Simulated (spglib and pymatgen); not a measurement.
# Co₃W₃C structure problem

Space group Fd-3m, origin choice 1 (No. 227); a = b = c = 11.096 Å, α = β = γ = 90.00°

| atom | site | symmetry | x | y | z |
|---|---|---|---|---|---|
| Co | 16d | .-3m | 0.6250 | 0.6250 | 0.6250 |
| Co | 32e | .3m | 0.4199 | 0.4199 | 0.4199 |
| W | 48f | 2.mm | 0.0000 | 0.0000 | 0.2028 |
| C | 16c | .-3m | 0.1250 | 0.1250 | 0.1250 |

Primitive lattice vectors (Å):
```
0.0000  5.5482  5.5482
5.5482  0.0000  5.5482
5.5482  5.5482  0.0000
```

Problem. Give the reciprocal lattice vectors (with 2π) and the volume of the Brillouin zone.

Solution. rows in 1/Å:
```
-0.5662   0.5662   0.5662
 0.5662  -0.5662   0.5662
 0.5662   0.5662  -0.5662
```

Zone volume 0.7262 Å⁻³.

Problem. Reduce the Γ-centred 7×7×7 Monkhorst–Pack mesh by symmetry and time reversal: how many points are left?

Solution. 20 of 343.

Coordinates from mp-1192636 of the Materials Project (computed, not measured). Analysis: spglib and pymatgen, 0.01 Å.
